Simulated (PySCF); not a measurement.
Gas-phase reaction: 4 CH3CF3 → 3 CH2FCF3 + 2 CH3

Method: PySCF energies plus ideal-gas RRHO corrections (1 bar). † marks an energy on the PBE0/def2-TZVP geometry and frequencies; other levels use their own. CCSD(T) freezes the core. 6-31G* has spherical d functions here. Open shells (unrestricted): CH3 (multiplicity 2); the rest are closed-shell singlets. B3LYP is the form with VWN-RPA correlation. CCSD(T) isn't extrapolated to the basis-set limit; its ΔH°(298 K) is 587.4 kJ in def2-SVP and 568.8 kJ in def2-TZVPP. The harmonic model lacks anharmonicity and excited electronic states, which grow with temperature; levels with a mode under 35 cm⁻¹ are left out. Internal rotation in CH3CF3, CH2FCF3 is treated as a harmonic vibration of one conformer, which makes the entropy rough.

ΔH° and ΔS° at 298 K: B3LYP/def2-TZVP† 548 kJ, 192 J/K; CCSD(T)/def2-SVP† 587 kJ, 192 J/K; CCSD(T)/def2-TZVPP† 569 kJ, 192 J/K; HF/6-31G* 468 kJ, 201 J/K; M06-2X/def2-TZVP† 582 kJ, 192 J/K.

Task: With the heat capacities included, give log10 K (1 bar) at 600, 1000, 1400, 1800, 2000 K from B3LYP/def2-TZVP†, CCSD(T)/def2-SVP†, CCSD(T)/def2-TZVPP†, HF/6-31G*, M06-2X/def2-TZVP†.

Result: 
```json
[
 {"T (K)": "600", "B3LYP/def2-TZVP†": "-37.5", "CCSD(T)/def2-SVP†": "-40.9", "CCSD(T)/def2-TZVPP†": "-39.3", "HF/6-31G*": "-30.1", "M06-2X/def2-TZVP†": "-40.4"},
 {"T (K)": "1000", "B3LYP/def2-TZVP†": "-18.3", "CCSD(T)/def2-SVP†": "-20.4", "CCSD(T)/def2-TZVPP†": "-19.4", "HF/6-31G*": "-13.6", "M06-2X/def2-TZVP†": "-20.1"},
 {"T (K)": "1400", "B3LYP/def2-TZVP†": "-10.1", "CCSD(T)/def2-SVP†": "-11.6", "CCSD(T)/def2-TZVPP†": "-10.9", "HF/6-31G*": "-6.5", "M06-2X/def2-TZVP†": "-11.4"},
 {"T (K)": "1800", "B3LYP/def2-TZVP†": "-5.6", "CCSD(T)/def2-SVP†": "-6.8", "CCSD(T)/def2-TZVPP†": "-6.3", "HF/6-31G*": "-2.7", "M06-2X/def2-TZVP†": "-6.6"},
 {"T (K)": "2000", "B3LYP/def2-TZVP†": "-4.1", "CCSD(T)/def2-SVP†": "-5.1", "CCSD(T)/def2-TZVPP†": "-4.6", "HF/6-31G*": "-1.3", "M06-2X/def2-TZVP†": "-5.0"}
]
```
